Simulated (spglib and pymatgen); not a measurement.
Tb5Br8 structure problem

```yaml
crystal:
  lattice:
    - [10.17623, -1.97131, 0.00000]
    - [10.17623, 1.97131, 0.00000]
    - [-9.38265, 0.00000, 10.55480]
  atoms:
    - { symbol: Tb, position: [0.85881, 0.85881, 0.34760] }
    - { symbol: Tb, position: [0.14119, 0.14119, 0.65240] }
    - { symbol: Tb, position: [0.51450, 0.51450, 0.37658] }
    - { symbol: Tb, position: [0.48550, 0.48550, 0.62342] }
    - { symbol: Tb, position: [0.00000, 0.00000, 0.00000] }
    - { symbol: Br, position: [0.96756, 0.96756, 0.76955] }
    - { symbol: Br, position: [0.03244, 0.03244, 0.23045] }
    - { symbol: Br, position: [0.29695, 0.29695, 0.42564] }
    - { symbol: Br, position: [0.70305, 0.70305, 0.57436] }
    - { symbol: Br, position: [0.63327, 0.63327, 0.10244] }
    - { symbol: Br, position: [0.36673, 0.36673, 0.89756] }
    - { symbol: Br, position: [0.67262, 0.67262, 0.83166] }
    - { symbol: Br, position: [0.32738, 0.32738, 0.16834] }
```

### Question
Compute the reciprocal basis b1, b2, b3 (a_i·b_j = 2π δ_ij).

### Answer
rows in 1/Å:
```
 0.3087  -1.5937   0.2744
 0.3087   1.5937   0.2744
 0.0000   0.0000   0.5953
```

Zone volume 0.5858 Å⁻³.

### Question
How many irreducible k-points remain of a Γ-centred 12×12×4 mesh, with time reversal?

### Answer
164 of 576.

Structure: Materials Project mp-31007, relaxed with DFT. By spglib and pymatgen, symprec 0.01 Å.
